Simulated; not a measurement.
# Stack of 1T-HfSeTe under Al2STe, shifted by two thirds of the diagonal in a perpendicular field

Aim: how the stack of 1T-HfSeTe under Al2STe, shifted by two thirds of the diagonal screens a field along its normal, and what the field does to its bands. A positive field points along +c.

Method: plane-wave DFT, LDA, built-in PAW, in the first sound run; inputs show where later runs differ.

## (1) The starting structure

The cell holds 7 atoms: 2 Te, 1 Hf, 1 Se, 2 Al and 1 S. Cell: a = 3.847 Å, b = 3.847 Å, c = 53.572 Å, α = 90.0°, β = 90.0°, γ = 120.0°. Regions: layer 1: 1T-HfSeTe, 3 atoms (1 Te, 1 Hf and 1 Se); layer 2: Al2STe, 4 atoms (1 Te, 2 Al and 1 S). Vacuum lies along c.

## (2) Relaxation

The starting cell is a guess, so the in-plane lattice and the atoms are relaxed first, with the slab cut off from its images along the normal.

Contents of input.yaml:

```yaml
crystal:
  lattice:
    - [3.8474, 0.0, 0.0]
    - [-1.9237, 3.3319461385, 0.0]
    - [0.0, 0.0, 53.5718240181]
  atoms:
    - { symbol: Te, position: [0.6666666667, 0.3333333333, 0.3947970857] }
    - { symbol: Hf, position: [0.0, 0.0, 0.4315242423] }
    - { symbol: Se, position: [0.3333333333, 0.6666666667, 0.4629407183] }
    - { symbol: Te, position: [0.0, 0.0, 0.5226736107] }
    - { symbol: Al, position: [0.6666666667, 0.3333333333, 0.5489084015] }
    - { symbol: Al, position: [0.6666666667, 0.3333333333, 0.5940814014] }
    - { symbol: S, position: [0.0, 0.0, 0.6052029143] }
  periodic: [true, true, false]
kpoints:
  mp_grid: { grid: [12, 12, 1] }
hamiltonian:
  xc: lda
scf:
  occupations: { method: fermi_dirac, width: 0.05 }
  convergence: { dr2_threshold: 1.0e-09 }
relax:
  f_tol: 0.004
  max_steps: 90
  cell: {}
output:
  write_potential: true
  write_density: true
  volumetric_format: npy
```

Run with:

```bash
dft run input.yaml --threads 4 --pin off --max-ram 6144MiB --backend cpu --events-out ev --progress --plain --runs-dir out
```

Numbers of over 12 decimals in the logs are rounded to 6 here.

What it wrote:

```text
Warning: relax.cell: scf.convergence.dr2_threshold = 1e-9 eV is looser than the 1.54699381376e-10 eV advised for a relaxation that steers and ends on the stress (1e-10 eV for each atom of the cell: 7, times the square of relax.cell.stress_2d_tol = 0.05 N/m over 21.3 Å (the atoms' height at the walk's start and 5 Å past either face), 2.351e-2 GPa, over a crystal's default 0.05). What an SCF threshold leaves in a stress goes as its square root, and in the free energy as the threshold itself, and one threshold admits the most on a small cell: [figures from the program's tests cut] Set scf.convergence.dr2_threshold to 1.54699381376e-10 eV or tighter. [rest of the remark cut]
Engine: dft, aarch64-unknown-linux-gnu
Pseudopotentials: kind: paw
Pseudopotential: Te, paw, valence charge 16, recommended cutoff 420 eV (normal), Te.paw
Pseudopotential: Hf, paw, valence charge 26, recommended cutoff 420 eV (normal), Hf.paw
Pseudopotential: Se, paw, valence charge 16, recommended cutoff 420 eV (normal), Se.paw
Pseudopotential: Al, paw, valence charge 3, recommended cutoff 420 eV (normal), Al.paw
Pseudopotential: S, paw, valence charge 6, recommended cutoff 420 eV (normal), S.paw
Functional definition: SPW92
  exchange = slater_x
  correlation = pw_c
Crystal: 7 atoms, lattice volume = 686.755 Å³
Basis set: ecut = 420 eV, 13379 PW (Γ)
Bands: 52, of which v1, the nominal top of the filled ones, is band 43 counted from 1 (42 counted from 0)
Symmetry: 6 space group operations
Space group: P3m1 (ITA 156), of the structure as read, at distance tolerance 8.8e-5 Å
k-points: 19 of 144 (time reversal used)
Non-local potential: Te, projectors of the file, l = 0: 2, l = 1: 2, l = 2: 2, l = 3: 2
Non-local potential: Hf, projectors of the file, l = 0: 3, l = 1: 2, l = 2: 2, l = 3: 3
Non-local potential: Se, projectors of the file, l = 0: 2, l = 1: 2, l = 2: 3, l = 3: 1
Non-local potential: Al, projectors of the file, l = 0: 2, l = 1: 2, l = 2: 1
Non-local potential: S, projectors of the file, l = 0: 2, l = 1: 2, l = 2: 2
PAW form: soft (Blöchl's): semilocal exchange-correlation on the pseudo side does not see the compensation charge
PAW frozen core: Te, regenerated for the run's functional, and the local potential with it (the file was generated under x = pbe(κ = 0.804, μ = 0.219515), c = pbe(β = 0.066725))
PAW frozen core: Hf, regenerated for the run's functional, and the local potential with it (the file was generated under x = pbe(κ = 0.804, μ = 0.219515), c = pbe(β = 0.066725))
PAW frozen core: Se, regenerated for the run's functional, and the local potential with it (the file was generated under x = pbe(κ = 0.804, μ = 0.219515), c = pbe(β = 0.066725))
PAW frozen core: Al, regenerated for the run's functional, and the local potential with it (the file was generated under x = pbe(κ = 0.804, μ = 0.219515), c = pbe(β = 0.066725))
PAW frozen core: S, regenerated for the run's functional, and the local potential with it (the file was generated under x = pbe(κ = 0.804, μ = 0.219515), c = pbe(β = 0.066725))
PAW one-centre angular grid: Te, 590 points (default); XC on 64 Gauss nodes
PAW one-centre angular grid: Hf, 590 points (default); XC on 64 Gauss nodes
PAW one-centre angular grid: Se, 590 points (default); XC on 64 Gauss nodes
PAW one-centre angular grid: Al, 110 points (default); XC on 64 Gauss nodes
PAW one-centre angular grid: S, 110 points (default); XC on 64 Gauss nodes
Initial density: superposition of atomic densities (neutral atoms: chi_scale 0, normalization atom), corrected by the library's trained network
Initial wavefunctions: pseudopotential atomic-orbital guess
Functional: x = slater, c = lda
SCF iter   1: F=—  HF=-36414.215236 eV  |F-HF|=—  |Δ(HF+E_count)|=         —  Δρ=2.86e-3  dr2=4.01e-1  ethr=1.77e-3  ⟨swp⟩=14.0  Hψ=5686  notcnv=0  defer=16
preconditioner: auto → LDOS  [metal: Δε(μ)=0.087 eV  Ē_g=10.237 eV  σ=0.050 eV  W_gap=0.41  n_scr=74 (ndim 8)  ℏωp=9.8 eV  f_vac=0.718  D(μ)=1.10/eV (n_scr^D=8)  β→1.0]
SCF iter   2: F=—  HF=-36414.802245 eV  |F-HF|=—  |Δ(HF+E_count)|=   5.87e-1  Δρ=7.31e-3  dr2=2.34e1  ethr=4.66e-4  ⟨swp⟩=7.2  Hψ=2287  notcnv=0  defer=45  recentre
SCF iter   3: F=—  HF=-36414.195789 eV  |F-HF|=—  |Δ(HF+E_count)|=   6.06e-1  Δρ=2.02e-3  dr2=2.13e-1  ethr=4.66e-4  ⟨swp⟩=5.8  Hψ=1913  notcnv=0  defer=50
SCF iter   4: F=—  HF=-36414.177114 eV  |F-HF|=—  |Δ(HF+E_count)|=   1.87e-2  Δρ=8.92e-4  dr2=6.79e-2  ethr=2.47e-4  ⟨swp⟩=3.6  Hψ=1466  notcnv=0  defer=52
SCF iter   5: F=—  HF=-36414.173802 eV  |F-HF|=—  |Δ(HF+E_count)|=   3.31e-3  Δρ=3.22e-4  dr2=2.96e-2  ethr=7.90e-5  ⟨swp⟩=2.2  Hψ=1164  notcnv=0  defer=52
SCF iter   6: F=—  HF=-36414.172620 eV  |F-HF|=—  |Δ(HF+E_count)|=   1.18e-3  Δρ=1.68e-4  dr2=1.33e-2  ethr=3.44e-5  ⟨swp⟩=1.8  Hψ=1070  notcnv=0  defer=52
SCF iter   7: F=—  HF=-36414.172212 eV  |F-HF|=—  |Δ(HF+E_count)|=   4.07e-4  Δρ=1.39e-4  dr2=8.22e-3  ethr=1.54e-5  ⟨swp⟩=1.5  Hψ=1019  notcnv=0  defer=52
SCF iter   8: F=—  HF=-36414.171525 eV  |F-HF|=—  |Δ(HF+E_count)|=   6.88e-4  Δρ=8.41e-5  dr2=1.18e-3  ethr=9.56e-6  ⟨swp⟩=2.6  Hψ=1099  notcnv=0  defer=52
SCF iter   9: F=—  HF=-36414.171449 eV  |F-HF|=—  |Δ(HF+E_count)|=   7.53e-5  Δρ=4.73e-5  dr2=2.31e-4  ethr=1.37e-6  ⟨swp⟩=2.6  Hψ=1465  notcnv=0  defer=47
SCF iter  10: F=—  HF=-36414.171439 eV  |F-HF|=—  |Δ(HF+E_count)|=   1.06e-5  Δρ=3.27e-5  dr2=1.36e-5  ethr=2.68e-7  ⟨swp⟩=2.7  Hψ=1440  notcnv=0  defer=47
SCF iter  11: F=—  HF=-36414.171436 eV  |F-HF|=—  |Δ(HF+E_count)|=   3.00e-6  Δρ=1.92e-5  dr2=4.88e-6  ethr=1.58e-8  ⟨swp⟩=3.0  Hψ=1769  notcnv=0  defer=47
SCF iter  12: F=—  HF=-36414.171464 eV  |F-HF|=—  |Δ(HF+E_count)|=   2.80e-5  Δρ=7.66e-6  dr2=6.51e-7  ethr=5.68e-9  ⟨swp⟩=2.8  Hψ=1945  notcnv=0  defer=47
SCF iter  13: F=—  HF=-36414.171464 eV  |F-HF|=—  |Δ(HF+E_count)|=   1.32e-7  Δρ=2.15e-6  dr2=3.23e-8  ethr=7.57e-10  ⟨swp⟩=3.0  Hψ=2178  notcnv=0  defer=47
SCF iter  14: F=—  HF=-36414.171464 eV  |F-HF|=—  |Δ(HF+E_count)|=   6.94e-8  Δρ=1.19e-6  dr2=2.22e-8  ethr=3.75e-11  ⟨swp⟩=3.1  Hψ=2026  notcnv=0  defer=47
SCF iter  15: F=—  HF=-36414.171464 eV  |F-HF|=—  |Δ(HF+E_count)|=   1.19e-8  Δρ=4.57e-7  dr2=2.92e-9  ethr=2.58e-11  ⟨swp⟩=2.9  Hψ=1610  notcnv=0  defer=47
SCF iter  16: F=-36414.171464 eV  HF=-36414.171464 eV  |F-HF|=1.09e-10  |Δ(HF+E_count)|=   1.77e-9  Δρ=1.34e-7  dr2=1.94e-10  ethr=1.16e-12  ⟨swp⟩=11.5  Hψ=7027  notcnv=0
SCF 1 converged in 16 iterations: F = -36414.171464 eV  dr2 = 1.94e-10
[...]
SCF 3 converged in 11 iterations: F = -36414.895320 eV  dr2 = 4.78e-10
relax step   3: F+E_penalty+E_count = -36414.89531995 eV  Δ(F+E_penalty+E_count) = -1.513e-1 eV  max|allowed force component| = 3.245e-1 eV/Å  Δτ_max = 0.1999 Å  P = -0.539 N/m  Ω = 661.508 Å³  energy of the carried Pulay correction = +1.376e-3 eV  fix = [c, alpha, beta]  reactions: c -0.000 N/m  (11 SCF iters, accepted)
[...]
relax step   4: F+E_penalty+E_count = -36414.90321196 eV  Δ(F+E_penalty+E_count) = -7.892e-3 eV  max|allowed force component| = 7.391e-2 eV/Å  Δτ_max = 0.0306 Å  P = -0.398 N/m  Ω = 657.866 Å³  energy of the carried Pulay correction = +1.579e-3 eV  fix = [c, alpha, beta]  reactions: c -0.000 N/m  (10 SCF iters, accepted)
[...]
relax step   5: F+E_penalty+E_count = -36414.90429085 eV  Δ(F+E_penalty+E_count) = -1.079e-3 eV  max|allowed force component| = 9.954e-3 eV/Å  Δτ_max = 0.0240 Å  P = -0.017 N/m  Ω = 654.599 Å³  energy of the carried Pulay correction = +1.762e-3 eV  fix = [c, alpha, beta]  reactions: c -0.000 N/m  (10 SCF iters, accepted)
[...]
relax step   6: F+E_penalty+E_count = -36414.90431962 eV  Δ(F+E_penalty+E_count) = -2.876e-5 eV  max|allowed force component| = 9.704e-3 eV/Å  Δτ_max = 0.0147 Å  P = +0.024 N/m  Ω = 654.358 Å³  energy of the carried Pulay correction = +1.775e-3 eV  fix = [c, alpha, beta]  reactions: c +0.000 N/m  (9 SCF iters, accepted)
[...]
relax step   7: F+E_penalty+E_count = -36414.90433899 eV  Δ(F+E_penalty+E_count) = -1.938e-5 eV  max|allowed force component| = 8.931e-4 eV/Å  Δτ_max = 0.0042 Å  P = +0.003 N/m  Ω = 654.523 Å³  energy of the carried Pulay correction = +1.766e-3 eV  fix = [c, alpha, beta]  reactions: c +0.000 N/m  (8 SCF iters, accepted)
Initial wavefunctions: pseudopotential atomic-orbital guess (no wavefunctions were taken with the density)
iter 1 solved again at ethr=7.75e-7 eV; its pass at ethr=3.10e-3 eV (dr2=6.67e-4 eV) is discarded
SCF iter   1: F=—  HF=-36414.902711 eV  |F-HF|=—  |Δ(HF+E_count)|=         —  Δρ=2.32e-5  dr2=5.51e-7  ethr=7.75e-7  ⟨swp⟩=5.2  Hψ=10046  notcnv=0
eigensolver tolerance schedule: the retry pair's looser diagonalisation over-reported the residual by 1209.39 of it (diagonalisation noise at 0.43 of the residual, at the tolerance the schedule requests for it); recorded, not acted on — ethr = c·dr2/N_el stays at c = 1.0e-1
preconditioner: auto → LDOS  [metal: Δε(μ)=0.058 eV  Ē_g=10.338 eV  σ=0.050 eV  W_gap=0.28  n_scr=50 (ndim 8)  ℏωp=10.1 eV  f_vac=0.715  D(μ)=1.17/eV (n_scr^D=8)  β→1.0]
SCF iter   2: F=—  HF=-36414.902741 eV  |F-HF|=—  |Δ(HF+E_count)|=   3.07e-5  Δρ=1.41e-5  dr2=1.86e-6  ethr=6.40e-10  ⟨swp⟩=4.9  Hψ=3201  notcnv=0
SCF iter   3: F=—  HF=-36414.902740 eV  |F-HF|=—  |Δ(HF+E_count)|=   1.48e-6  Δρ=5.56e-6  dr2=1.28e-6  ethr=6.40e-10  ⟨swp⟩=3.7  Hψ=2408  notcnv=0
SCF iter   4: F=—  HF=-36414.902740 eV  |F-HF|=—  |Δ(HF+E_count)|=   2.04e-7  Δρ=2.43e-6  dr2=3.64e-7  ethr=6.40e-10  ⟨swp⟩=3.1  Hψ=1951  notcnv=0
SCF iter   5: F=—  HF=-36414.902740 eV  |F-HF|=—  |Δ(HF+E_count)|=   5.92e-8  Δρ=8.27e-7  dr2=1.58e-8  ethr=4.23e-10  ⟨swp⟩=2.2  Hψ=1705  notcnv=0
SCF iter   6: F=—  HF=-36414.902740 eV  |F-HF|=—  |Δ(HF+E_count)|=   3.85e-9  Δρ=3.19e-7  dr2=1.98e-9  ethr=1.84e-11  ⟨swp⟩=4.0  Hψ=2420  notcnv=0
SCF iter   7: F=-36414.902740 eV  HF=-36414.902740 eV  |F-HF|=6.48e-10  |Δ(HF+E_count)|=  2.26e-10  Δρ=1.39e-7  dr2=7.27e-11  ethr=1.16e-12  ⟨swp⟩=16.2  Hψ=7730  notcnv=0
SCF 8 converged in 7 iterations: F = -36414.902740 eV  dr2 = 7.27e-11
relax step   8: F+E_penalty+E_count = -36414.90273967 eV  Δ(F+E_penalty+E_count) = +1.599e-3 eV  max|allowed force component| = 6.226e-4 eV/Å  Δτ_max = 0.0000 Å  P = -0.007 N/m  Ω = 654.523 Å³  fix = [c, alpha, beta]  reactions: c -0.000 N/m  stress off target by 6.86e-3 N/m on what of the cell is left free  SCF on the basis re-selected at this cell (its energy is not comparable with the rows above)  (7 SCF iters)
basis re-selected at this cell: Δ(F+E_penalty+E_count) = +1.599e-3 eV, ΔP = -0.009 N/m vs the last step (what re-selecting the basis moved, of the pressure what is left beyond the Pulay correction that the steps carried, after the strain that the cell walked since its last selection, with what the two solves' SCF thresholds leave and, on support functions, any second-order correction that the steps lacked; it is no m [...]
WARN: The output density's exchange-correlation potential varies sharply where the density is thin. Do not read a vacuum level from v_tot or v_xc, or from such a field of the output density. On a cell that repeats whose density bears no net charge and no dipole along the vacuum's axis use v_es (v_loc + v_h of the components); under efield.dipole_correction with no amplitude use v_es + v_field, which holds any externa [...]
SCF converged after 7 iterations
Free energy (F): -36414.902740 eV
Harris-Foulkes:  -36414.902740 eV  (|F-HF|=6.48e-10)
Internal energy: -36414.893782 eV  (E = F + TS)
E sigma→0 (E₀):  -36414.898261 eV
Entropy (-TS):   -0.008957 eV (-1.280 meV/atom)
Fermi energy:    -5.020731 eV
--- Per-component energies (eV) ---
  E_band       = -2309.662266
  E_kinetic    = 1060.380913
  E_local      = -537306.986203  (includes V_loc(G=0)·N_el)
  E_nonlocal   = -2379.426433
  E_hartree    = 268093.209067
  E_xc         = -823.836509
  E_vxc        = -721.283248  (∫ρ·V_xc dr)
  E_paw        = -18987.654194  (= ΣΔE_a)
  E_vpaw       = 851.233445  (= ΣTr[D̂ρ^β])
  E_aug_tail   = -0.001025  (compensation charges beyond the density's cutoff)
  E_ewald      = 253923.124044
  E_core_change = 6.296558  (= ΣΔE_core)
  E_smearing   = -0.008957  (= −TS)
  E_closure    = 0.000000  (closes the sum)
  Σ components = -36414.902740   (vs F -36414.902740, Δ=0.00e0)
--- Forces (eV/Å), atoms counted from 1 ---
  atom   1  Te     0.00000000     0.00000000    -0.00044174
  atom   2  Hf    -0.00000000    -0.00000000    -0.00013767
  atom   3  Se     0.00000000    -0.00000000    -0.00041953
  atom   4  Te    -0.00000000    -0.00000000     0.00031884
  atom   5  Al     0.00000000    -0.00000000     0.00075341
  atom   6  Al     0.00000000    -0.00000000     0.00047695
  atom   7  S      0.00000000     0.00000000     0.00071563
  max |Σ_I F_I| component: 1.27e-3 eV/Å
--- 2D stress c σ (N/m, compression-positive) ---
       -0.006864      -0.000000      -0.000000
       -0.000000      -0.006864      -0.000000
       -0.000000      -0.000000      -0.000000
  P = ½ c Tr σ = -0.0069 N/m
--- Band table (eV; the first three rows and the last of 19) ---
  k-point 0: bands = [... 39 lower, -5.0499, -5.0499, -4.5975, -4.5975, -4.0340, -4.0340, -3.7975, -3.4565, ... 5 higher]
  k-point 1: bands = [... 39 lower, -5.6956, -5.4230, -5.2201, -4.9902, -3.9982, -3.6186, -3.4520, -3.1359, ... 5 higher]
  k-point 2: bands = [... 39 lower, -6.3428, -5.8377, -5.6110, -5.4659, -4.2413, -3.1069, -3.0669, -2.8397, ... 5 higher]
  k-point 18: bands = [... 39 lower, -7.7354, -7.3356, -7.0492, -7.0019, -4.0577, -3.2720, -2.9350, -2.8587, ... 5 higher]
  the weakly bound empty levels are not read free of the cell's end (no_gap_told)
--- Relaxed structure (7 steps of the walk, 7 accepted, 1 SCFs on fresh bases) ---
  F+E_penalty+E_count = -36414.90273967 eV   max|allowed force component| = 6.226e-4 eV/Å   (the final SCF, on the basis selected at the relaxed cell)
  cell:  # Å, volume = 654.5230 Å³
    - [3.756029, 0, 0]
    - [-1.878014, 3.252816, 0]
    - [0, 0, 53.5718240181]
  atoms:
    - { symbol: Te, position: [0.666667, 0.333333, 0.397219] }
    - { symbol: Hf, position: [-4.6869943402594885e-17, -4.2294210461295264e-17, 0.431848] }
    - { symbol: Se, position: [0.333333, 0.666667, 0.459481] }
    - { symbol: Te, position: [-5.00954429361316e-17, -4.2294210461295264e-17, 0.519867] }
    - { symbol: Al, position: [0.666667, 0.333333, 0.546265] }
    - { symbol: Al, position: [0.666667, 0.333333, 0.59388411351] }
    - { symbol: S, position: [-4.064733490826728e-17, -4.2294210461295264e-17, 0.611564] }
```

Wall time 5 min (4 threads of Arm Neoverse N1, shared host); peak memory 1.5 GiB; 20 min of CPU time.

Step by step:

```tsv
step	energy less that of the first step (eV)	largest force component (eV/Å)	volume (Å³)
1	0.0000	1.9367	686.75
2	-0.5726	0.9450	680.52
3	-0.7239	0.3245	661.51
4	-0.7317	0.0739	657.87
5	-0.7328	0.0100	654.60
6	-0.7329	0.0097	654.36
7	-0.7329	0.0009	654.52
8*	-0.7313	0.0006	654.52
```

Relaxation steps marked * repeat the geometry before them on a plane-wave basis chosen anew for their cell, so energy and pressure can jump there.

The run keeps the 6 symmetry operations that it works with, so distortions that break them were not tested.

```tsv
cell as run	before	after	change
a (Å)	3.847	3.756	-2.4 %
b (Å)	3.847	3.756	-2.4 %
```

The atoms that moved most (Å, along periodic axes as changes of fractional coordinates times the final cell, across vacuum about the mean position):

```tsv
atom	dx	dy	dz	length
S7	0.000	0.000	0.341	0.341
Se3	0.000	0.000	-0.185	0.185
Te4	0.000	0.000	-0.150	0.150
Al5	0.000	0.000	-0.142	0.142
Te1	0.000	0.000	0.130	0.130
Hf2	0.000	0.000	0.017	0.017
Al6	0.000	0.000	-0.011	0.011
```

This step gave:

```yaml
energy_at_zero_smearing: -36414.8983 eV
```

The lattice constant a goes from 3.847 to 3.756 Å.

(Part 1 of 3 ends here.)

[Logs are printed without paths, hosts, clocks, repeated set-up lines and the standing remarks that a program may print on its own settings, such as how far it seeks lower states.]

[Hosts, paths, dates, database ids (printed as entryN), source tags and the programs' standing remarks are cut or masked in the printed files.]

[Maps of the electrostatic potential energy from the program leave out the sawtooth potential of an applied field or a dipole correction, so their vacuum need not be flat; planar profiles and work functions include it.]
